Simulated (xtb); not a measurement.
Harmonic IR lines of one isomer of C2H2O2, unscaled. Computed with GFN2-xTB in xtb.

| wavenumber (cm⁻¹) | relative intensity |
|---|---|
| 190 | 13 |
| 213 | 15 |
| 338 | 4.7 |
| 1195 | 34 |
| 1408 | 12 |
| 2289 | 100 |

Task: Say which structure gives these lines.
(A) `O=C1CO1`
(B) `O=CC=O`
(C) `O=C=CO`

Result: C, `O=C=CO`
